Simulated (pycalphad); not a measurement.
An equivalent pycalphad script:

```python
from pycalphad import Database, equilibrium, calculate, variables as v
import numpy as np
db = Database('COST507.tdb')
comps = ['W', 'AL', 'VA']
phases = ['AL12W', 'AL2W', 'AL4W', 'AL5W', 'AL77W23', 'AL7W3', 'BCC_A2', 'FCC_A1', 'LIQUID']
eq = equilibrium(db, comps, phases, {v.X('AL'): 0.146, v.T: np.arange(3050, 499, -75), v.P: 101325, v.N: 1}, output=['HM', 'SM'])
```

All values are pycalphad results on the COST 507 light-alloy database (1999) (1 atm), not direct measurements. No gas phase is included, though pure Al would boil below 3050 K. The data set is of 1999 and partly superseded. Amounts are mole fractions of atoms. Diffusion is slow at the low end, where real alloys seldom reach equilibrium.

Results at three of the temperatures:

```
T = 2375.00 K, P = 101325 Pa, N = 1 mol of atoms
G = -156065 J/mol, H = 61381 J/mol, S = 91.56 J/(mol K)  (SER reference)
chemical potentials (J/mol): W -153751, Al -169597
phase             fraction       x(W)      x(Al)
BCC_A2              0.8740     0.9340     0.0660
LIQUID              0.1260     0.2992     0.7008
```

```
T = 1625.00 K, P = 101325 Pa, N = 1 mol of atoms
G = -92009 J/mol, H = 35636 J/mol, S = 78.55 J/(mol K)  (SER reference)
chemical potentials (J/mol): W -91180, Al -96856
phase             fraction       x(W)      x(Al)
BCC_A2              1.0000     0.8540     0.1460
```

```
T = 1400.00 K, P = 101325 Pa, N = 1 mol of atoms
G = -74827 J/mol, H = 28819 J/mol, S = 74.03 J/(mol K)  (SER reference)
chemical potentials (J/mol): W -73975, Al -79811
phase             fraction       x(W)      x(Al)
BCC_A2              0.9766     0.8696     0.1304
AL4W                0.0234     0.2000     0.8000
```

Changes of the phase set, refined by bisection:

```csv
T (K),phases above,phases below
1925.7,bcc + liquid,AL2W + bcc
1626.5,AL2W + bcc,bcc
1495.5,bcc,AL4W + bcc
```

Database names, with the compositions (at.%) that they take in these runs: AL2W: Al 67 W 33; AL4W: Al 80 W 20. BCC_A2 is bcc.
